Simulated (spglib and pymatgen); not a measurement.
Film: La2MgNiO6, R-3, hexagonal axes (No. 148), a = b = 5.5261 Å, c = 13.1704 Å, α = β = 90.00°, γ = 120.00°.

Substrate: MgO, Fm-3m (No. 225), a = b = c = 4.1940 Å, α = β = γ = 90.00°; face (110).

Question: Find a small coincidence cell for low-index faces of La2MgNiO6 on MgO (110), and its misfit.

Answer: One answer among several that fit: lattice matching after Zur and McGill, cells up to 250 Å², about 3 % in length and 1 % in angle, strain as put on the film; geometry alone, chemistry at the interface ignored.

```csv
film face,film meshes,substrate meshes,area (Å²),side 1 (Å),side 2 (Å),angle (°),strain 1 (%),strain 2 (%)
(001),9,20,248.8,16.78,17.04,60.5,+1.2,+2.8
(100),none,–,–,–,–,–,–,–
(110),none,–,–,–,–,–,–,–
(012),5,12,149.3,11.86,12.58,90.0,-2.6,+2.2
```

MgO: The structure is the DFT-relaxed one (GGA, GGA+U or r2SCAN) of Materials Project entry mp-1265.

The structure is the DFT-relaxed one (GGA, GGA+U or r2SCAN) of Materials Project entry mp-1391671. (spglib and pymatgen; tolerance 0.01 Å.)
